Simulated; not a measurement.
# The gap of BaTlBr2Cl (perovskite-derived) (P4/mmm): a ladder of methods and an error budget

The study climbs from cheap functionals to G0W0 on BaTlBr2Cl (perovskite-derived) (P4/mmm) and then asks what each convergence step is worth.

Program: an electronic-structure code. Level of theory: density functionals, hybrids, G0W0, plane waves, PAW. Results are calculated unless marked as measured.

Most raw output is cut from this account.

## 1. The structure

Symmetry: P4/mmm, No. 123, tetragonal system. The conventional cell has a = 6.518 Å, b = 6.518 Å, c = 6.518 Å, α = 90.00°, β = 90.00°, γ = 90.00°. Tl has 8 Br at 4.61 Å and 4 Cl at 4.61 Å nearest. Ba has 2 Cl at 3.26 Å and 4 Br at 3.26 Å nearest. Nearest to Cl lie 2 Ba at 3.26 Å. Br has 2 Ba at 3.26 Å nearest. It derives from BaTlBr3. Farther neighbours and most contacts between anions are not listed.

The start is a generated structure, not a measured one. Spin-orbit coupling is left out unless a step names it. The default PAW set here is soft_2. Its files were made with PBE.

## 2. Relaxing the structure

Gaps follow bond lengths, so the structure is brought to rest first.

This step: DFT, PBEsol-D3(BJ), plane waves, PAW.

The input, input.yaml:

```yaml
crystal:
  lattice:
    - [6.5182877653, 0.0, 0.0]
    - [0.0, 6.5182877653, 0.0]
    - [0.0, 0.0, 6.5182877653]
  atoms:
    - { symbol: Tl, position: [0.0, 0.0, 0.0] }
    - { symbol: Ba, position: [0.5, 0.5, 0.5] }
    - { symbol: Cl, position: [0.5, 0.5, 0.0] }
    - { symbol: Br, position: [0.5, 0.0, 0.5] }
    - { symbol: Br, position: [0.0, 0.5, 0.5] }
kpoints:
  mp_grid: { grid: [4, 4, 4] }
hamiltonian:
  xc: pbesol
  dispersion: d3bj
scf:
  occupations: { method: fermi_dirac, width: 0.02 }
relax:
  f_tol: 0.01
  max_steps: 100
  cell: {}
```

Run with:

```sh
$ dft run input.yaml --threads 4 --pin off --max-ram 17510MiB --backend cpu --events-out ev --progress --plain --runs-dir out
```

It took 14 s on 4 threads of Arm Neoverse V1, shared host; peak memory 0.67 GiB.

Step by step:

```tsv
step	energy less that of the first step (eV)	largest force component (eV/Å)	pressure (GPa)	volume (Å³)
1	0.0000	0.0000	-2.78	276.95
2	-0.3785	0.0000	-2.33	254.70
3	-0.6993	0.0000	-1.29	229.83
4	-0.7731	0.0000	0.45	208.57
5	-0.7830	0.0000	-0.08	213.61
6	-0.7837	0.0000	-0.01	212.85
7*	-0.7810	0.0000	-0.01	212.85
```

Relaxation steps marked * repeat the geometry before them on a plane-wave basis chosen anew for their cell, so energy and pressure can jump there.

Forces are held to the 16 operations that the run works with; a distortion that breaks them can't arise in this run.

```tsv
conventional cell, symmetrised	before	after	change
a (Å)	6.518	6.090	-6.6 %
b (Å)	6.518	6.090	-6.6 %
c (Å)	6.518	5.739	-12.0 %
volume (Å³/atom)	55.39	42.57	-23.1 %
```

The relaxed structure:

```xyz
5
Lattice="6.0901 0.0000 0.0000 0.0000 6.0901 0.0000 0.0000 0.0000 5.7388" Properties=species:S:1:pos:R:3 pbc="T T T"
Tl    0.0000    0.0000    0.0000
Ba    3.0450    3.0450    2.8694
Cl    3.0450    3.0450    0.0000
Br    3.0450    0.0000    2.8694
Br    0.0000    3.0450    2.8694
```

## 3. PBEsol bands

Levels along a band path, at the cheap level, show where the edges lie and whether the meshes to come will hold them.

This step: DFT, PBEsol, plane waves, PAW.

The input, input.yaml:

```yaml
crystal:
  lattice:
    - [6.0900558048, 0.0, 0.0]
    - [0.0, 6.0900558048, 0.0]
    - [0.0, 0.0, 5.7388201845]
  atoms:
    - { symbol: Tl, position: [0.0, 0.0, 0.0] }
    - { symbol: Ba, position: [0.5, 0.5, 0.5] }
    - { symbol: Cl, position: [0.5, 0.5, 0.0] }
    - { symbol: Br, position: [0.5, 0.0, 0.5] }
    - { symbol: Br, position: [0.0, 0.5, 0.5] }
kpoints:
  mp_grid: { grid: [4, 4, 4] }
  band_path:
    path:
      - [[0.0, 0.0, 0.0], [0.0, 0.5, 0.0], [0.5, 0.5, 0.0], [0.0, 0.0, 0.0], [0.0, 0.0, 0.5], [0.0, 0.5, 0.5], [0.5, 0.5, 0.5], [0.0, 0.0, 0.5]]
      - [[0.0, 0.5, 0.0], [0.0, 0.5, 0.5]]
      - [[0.5, 0.5, 0.0], [0.5, 0.5, 0.5]]
    npoints: 10
hamiltonian:
  xc: pbesol
scf:
  occupations: { method: fermi_dirac, width: 0.02 }
  n_extra_bands: 5
output:
  eigenvalues: true
  forces: true
  stress: true
  write_density: true
  write_potential: true
  elf: true
  volumetric_format: npy
```

Wall time 5 s (4 threads); peak memory 0.66 GiB; 19 s of CPU time.

This step gave:

* pressure: 0.8076 GPa
* filled bands: 22
* gap: 2.990 eV
* valence top at: A
* conduction bottom at: Z
* least direct gap: 3.058 eV

The gap is indirect, with the least direct gap 0.07 eV higher.

The electronic bands at the labelled points (eV, zero at the top of the highest nominally filled band):

```tsv
point	band 19	band 20	band 21	band 22	band 23	band 24	band 25	band 26
Γ	-0.37	-0.19	-0.05	-0.05	4.38	4.38	4.50	5.13
halfway	-0.48	-0.44	-0.20	-0.08	3.66	4.25	4.30	5.37
X	-0.51	-0.46	-0.20	-0.10	3.18	4.15	4.15	5.42
halfway	-0.64	-0.56	-0.23	-0.19	3.38	3.84	3.97	5.90
M	-0.61	-0.61	-0.25	0.00	3.58	3.58	3.80	6.57
halfway	-0.66	-0.49	-0.29	-0.22	3.59	3.94	4.12	5.88
Γ	-0.37	-0.19	-0.05	-0.05	4.38	4.38	4.50	5.13
halfway	-0.53	-0.43	-0.06	-0.06	3.57	4.11	4.11	5.20
Z	-0.48	-0.43	-0.07	-0.07	2.99	3.91	3.91	5.26
halfway	-0.59	-0.58	-0.24	-0.11	3.35	3.82	3.92	5.75
R	-0.72	-0.68	-0.15	-0.09	3.73	3.74	3.94	6.44
halfway	-0.83	-0.31	-0.19	-0.10	3.97	4.00	4.08	6.76
A	-1.35	-0.12	-0.12	0.00	4.27	4.27	4.29	7.01
halfway	-0.80	-0.32	-0.26	-0.24	3.63	3.81	4.12	6.16
Z	-0.48	-0.43	-0.07	-0.07	2.99	3.91	3.91	5.26
jump to X	-0.51	-0.46	-0.20	-0.10	3.18	4.15	4.15	5.42
halfway	-0.61	-0.59	-0.25	-0.13	3.55	3.91	3.93	5.91
R	-0.72	-0.68	-0.15	-0.09	3.73	3.74	3.94	6.44
jump to M	-0.61	-0.61	-0.25	0.00	3.58	3.58	3.80	6.57
halfway	-1.04	-0.25	-0.25	0.00	3.88	3.88	4.05	6.93
A	-1.35	-0.12	-0.12	0.00	4.27	4.27	4.29	7.01
```

Valence density in the ac plane at fractional y = 0.500, with atoms of Ba and Cl and Br within 0.2 Å of it. It is the smooth field of the valence electrons, not physical close to the nuclei.

Ten even steps from '_' (0.0 e/Å³) to '@' (1.6 e/Å³), each cell a mean:
```
__________..++@@##@@%%--__________
____________--**@@%%++..__________
____________..::----::____________
______________......______________
::..________..::::::..________....
++==::..____::++##**==..____..--++
++**==::....++%%**####--....--****
..++++::..::##**::==%%==....--**--
--**++::..::**##==++%%==....--**++
**++--..__..==##%%##**::____::==**
--::..______..--====::..____..::--
..____________........____________
______________..::::..____________
____________::==****--..__________
__________..==@@@@@@##::__________
__________..**@@--**@@--__________
```
Columns run along a (6.1 Å), rows up along c (5.7 Å). Atoms in or near the plane, at fractional coordinates: Ba at (0.50, 0.50), Cl at (0.50, 0.00), Br at (0.00, 0.50).

Electrostatic potential energy in the ac plane at fractional y = 0.500, with atoms of Ba and Cl and Br within 0.2 Å of it. With pseudopotentials it is smooth inside the atoms' cores, unlike the true potential.

Ten even steps from '0' (-54 eV) to '9' (8 eV), each cell a mean:
```
99999972014899999
99999986457999999
99999998889999999
99999999999999999
99999988778999999
57899875446899985
01699853224689840
00489742223589710
00589742223689830
14899864335789962
88999986667899998
99999998889999999
99999999999999999
99999997678999999
99999984226999999
99999962003899999
```
Columns run along a (6.1 Å; values clipped at the 3rd and 97th percentile), rows up along c (5.7 Å). Atoms in or near the plane, at fractional coordinates: Ba at (0.50, 0.50), Cl at (0.50, 0.00), Br at (0.00, 0.50).

## 4. PBEsol+SOC

Spin-orbit coupling can split or shift the edges; a non-collinear run measures by how much.

This step: DFT, PBEsol with spin-orbit coupling, plane waves, PAW.

input.yaml, the sections that differ from step 3:

```yaml
kpoints:
  mp_grid: { grid: [4, 4, 4] }
  band_path:
    path:
      - [0.0, 0.0, 0.0]
      - [0.0, 0.5, 0.0]
      - [0.5, 0.5, 0.0]
      - [0.0, 0.0, 0.5]
      - [0.0, 0.5, 0.5]
      - [0.5, 0.5, 0.5]
    npoints: 1
scf:
  occupations: { method: fixed }
  n_extra_bands: 10
magnetization:
  noncollinear: true
  spin_orbit: true
# crystal, hamiltonian, output: as in step 3
```

Wall time 21 s (4 threads); peak memory 1.3 GiB; 83 s of CPU time.

Numbers from this step:

| Item | Value |
| --- | --- |
| pressure | 0.7800 GPa |
| gap | 2.434 eV |
| valence top at | Γ |
| conduction bottom at | Z |
| least direct gap | 2.439 eV |

The gap stands −0.56 eV against PBEsol, and the valence top moves to Γ.

## 5. r2SCAN

The meta-GGA depends on the orbitals through the kinetic-energy density, which usually opens the gap somewhat.

This step: DFT, r2SCAN, plane waves, PAW.

Changes to input.yaml since step 4:

```diff
@@ -23,9 +23,6 @@
 hamiltonian:
-  xc: pbesol
+  xc: r2scan
 scf:
   occupations: { method: fixed }
-  n_extra_bands: 10
-magnetization:
-  noncollinear: true
-  spin_orbit: true
+  n_extra_bands: 5
 output:
@@ -34,5 +31 @@
   stress: true
-  write_density: true
-  write_potential: true
-  elf: true
-  volumetric_format: npy
```

It took 5.8 s on 4 threads; peak memory 0.93 GiB; 22 s of CPU time.

Numbers from this step:

| Quantity | Value |
| --- | --- |
| pressure | 1.695 GPa |
| gap | 3.509 eV |
| valence top at | A |
| conduction bottom at | Z |
| least direct gap | 3.559 eV |

The gap stands +0.52 eV against PBEsol.

## 6. HSE06

HSE06 mixes in a quarter of exact exchange at short range. Exchange couples all pairs of k points, which makes a full band path dear, so levels are read on the mesh and at chosen points.

This step: DFT, HSE06, plane waves, PAW.

Changes to input.yaml since step 5:

```diff
@@ -12,3 +12,3 @@
 kpoints:
-  mp_grid: { grid: [4, 4, 4] }
+  mp_grid: { grid: [2, 2, 4] }
   band_path:
@@ -23,3 +23,3 @@
 hamiltonian:
-  xc: r2scan
+  xc: hse06
 scf:
@@ -29,3 +29,5 @@
   eigenvalues: true
-  forces: true
-  stress: true
+  write_density: true
+  write_potential: true
+  elf: true
+  volumetric_format: npy
```

The job ended after 38 s (4 threads; peak memory 2.6 GiB).

Numbers from this step:

| Quantity | Value |
| --- | --- |
| gap | 4.095 eV |
| valence top at | A |
| conduction bottom at | Z |
| least direct gap | 4.198 eV |

The gap stands +1.10 eV against PBEsol.

## 7. G0W0, 2×2×2 mesh, 160 empty bands, screening to 48 eV

Now the one-shot GW correction: screening in the RPA, then the self-energy of the levels asked for.

This step: G0W0 on PBEsol, plane waves, PAW.

The input, input.yaml:

```yaml
crystal:
  lattice:
    - [6.0900558048, 0.0, 0.0]
    - [0.0, 6.0900558048, 0.0]
    - [0.0, 0.0, 5.7388201845]
  atoms:
    - { symbol: Tl, position: [0.0, 0.0, 0.0] }
    - { symbol: Ba, position: [0.5, 0.5, 0.5] }
    - { symbol: Cl, position: [0.5, 0.5, 0.0] }
    - { symbol: Br, position: [0.5, 0.0, 0.5] }
    - { symbol: Br, position: [0.0, 0.5, 0.5] }
kpoints:
  mp_grid: { grid: [2, 2, 2] }
hamiltonian:
  xc: pbesol
scf:
  occupations: { method: fixed }
gw:
  n_empty_bands: 160
  ecut_chi: 48
  qp_bands: [v2, c2]
  qp_kpoints: band_edges
  screening: { model: contour_deformation }
```

Wall time 9.8 s (4 threads); peak memory 0.85 GiB; 36 s of CPU time.

This step gave:

- bands summed: 182
- RPA ε∞ on this mesh (eigenvalues): 3.278, 3.311, 3.311
- plane waves in the screening matrix: 163
- G0W0 gap on the mesh: 4.714 eV
- k of the valence top: -0.5, -0.5, -0.5
- k of the conduction bottom: 0, 0, -0.5
- starting gap on the mesh: 2.974 eV
- least direct G0W0 gap on the computed points: 4.758 eV

The gap on the mesh goes from 2.97 eV to 4.71 eV, a correction of +1.74 eV. Between the two edge states, bare exchange in place of the xc potential would open the gap by 7.41 eV, and correlation takes back 5.67 eV.

## 8. G0W0, 2×2×2 mesh, 635 empty bands, screening to 120 eV

Bands and screening cutoff are moved together, since each hides the error of the other.

Changes to input.yaml since step 7:

```diff
@@ -18,4 +18,4 @@
 gw:
-  n_empty_bands: 160
-  ecut_chi: 48
+  n_empty_bands: 635
+  ecut_chi: 120.0
   qp_bands: [v2, c2]
```

It took 98 s on 4 threads; peak memory 3.3 GiB.

Numbers from this step:

```
bands summed                                 : 657
RPA ε∞ on this mesh (eigenvalues)            : 3.265, 3.297, 3.297
plane waves in the screening matrix          : 643
q-points in the mesh                         : 8
G0W0 gap on the mesh                         : 4.931 eV
k of the valence top                         : -0.5, -0.5, -0.5
k of the conduction bottom                   : 0, 0, -0.5
starting gap on the mesh                     : 2.974 eV
Z at the valence top                         : 0.7545
Z at the conduction bottom                   : 0.8167
least direct G0W0 gap on the computed points : 5.018 eV
```

Against the run with 2×2×2 mesh, 160 empty bands, screening to 48 eV, the gap moves by +0.22 eV.

Limits: finite bands, cutoff and mesh; no spin-orbit coupling; coarse k mesh. v1 is the top filled band, c1 the lowest empty one. The levels before and after the correction (eV, zero at the valence-band top of each column):

```tsv
	conduction bottom	valence top
Kohn-Sham	2.97	0.00
G0W0	4.93	0.00
```

```tsv
	level	occupation	energy (eV)
Kohn-Sham	(0 0 -0.5) v2-v1	2	-0.072
Kohn-Sham	(0 0 -0.5) c1	0	2.974
Kohn-Sham	(0 0 -0.5) c2	0	3.895
Kohn-Sham	(-0.5 -0.5 -0.5) v2	2	-0.121
Kohn-Sham	(-0.5 -0.5 -0.5) v1	2	0.000
Kohn-Sham	(-0.5 -0.5 -0.5) c1-c2	0	4.256
G0W0	(0 0 -0.5) v2-v1	2	-0.087
G0W0	(0 0 -0.5) c1	0	4.931
G0W0	(0 0 -0.5) c2	0	6.000
G0W0	(-0.5 -0.5 -0.5) v2	2	-0.159
G0W0	(-0.5 -0.5 -0.5) v1	2	0.000
G0W0	(-0.5 -0.5 -0.5) c1-c2	0	6.387
```

The parts of the quasiparticle energy at the two band edges (eV; QP = start + Σx + Σc − Vxc):

```tsv
run	edge	start	Σx	Σc	Vxc	Z	QP
182 bands	valence top	1.44	-19.31	2.80	-15.59	0.76	0.52
182 bands	conduction bottom	4.41	-4.63	-2.87	-8.32	0.82	5.24
657 bands	valence top	1.44	-19.31	2.39	-15.59	0.75	0.12
657 bands	conduction bottom	4.41	-4.63	-3.06	-8.32	0.82	5.05
```

## 9. The ladder

Times are wall times on 4 threads of Arm Neoverse V1, shared host, good to a factor of about two. G0W0 rows are gaps on the mesh, lowered by the amount that the mesh misses the start's edges, a rough step that assumes the same correction there.

```tsv
level	gap (eV)	least direct gap (eV)	time
PBEsol	2.99	3.06	5 s
PBEsol+SOC	2.43	2.44	21 s
r2SCAN	3.51	3.56	5.8 s
HSE06	4.09	4.20	38 s
G0W0@PBEsol (160 empty bands)	4.71	-	9.8 s
G0W0@PBEsol (635 empty bands)	4.93	-	98 s
```

## 10. Adding up the best estimate

```tsv
term	eV	running total (eV)
G0W0 on the mesh, top rung	4.931	4.931
to the limit, by a line in one over the bands through the two top rungs	+0.083	5.014
spin-orbit change, from PBEsol	−0.556	4.457
```

## 11. Results

| Item | Value |
| --- | --- |
| PBEsol gap | 2.99 eV, indirect |
| HSE06 | 4.09 eV |
| G0W0, top rung on the mesh | 4.93 eV |
| best estimate, G0W0@PBEsol with spin-orbit change | 4.46 eV |
| GW settings of the top rung | 2×2×2 mesh, 635 empty bands, screening to 120 eV |
| known limits | one-shot GW, static lattice; one k mesh, untested; coarse k mesh |

What this shows: The best estimate for G0W0@PBEsol is 4.46 eV, indirect (only 5 meV under the direct gap) by PBEsol+SOC, against 2.43 eV at the start (both with spin-orbit coupling). The limit rests on the two highest rungs, unchecked by another pair. Among the functionals HSE06 comes nearest: −0.92 eV from the estimate without its spin-orbit term (5.01 eV). A spin-orbit term this large, taken from DFT and added afterwards, is rough: it also changes the screening and the orbitals that GW builds on. The coupling also moves a band edge to another k point, so its change of the gap does not carry over to G0W0 exactly. All runs took 3.2 min, 56 % of it in G0W0. The 2×2×2 mesh is coarse for this cell (its supercell is 11 Å along the shortest edge). The RPA ε∞ on it, from the PBEsol start, is 3.26 and 3.30; such meshes misread the long-range screening, most where the gap is narrow.

[Paths, hosts, dates, memory and timing lines, banners, echoed tables and standing remarks are left out of the program output.]

[Logs are printed without paths, hosts, clocks, repeated set-up lines and the standing remarks that a program may print on its own settings, such as how far it seeks lower states.]

[Runs of the session that timed out or met a known fault of the program may be left out.]

[Cells called generated may have been cut or substituted from an entry of the Crystallography Open Database or the Materials Project.]

[Hosts, paths, dates, database ids (printed as entryN), source tags and the programs' standing remarks are cut or masked in the printed files.]
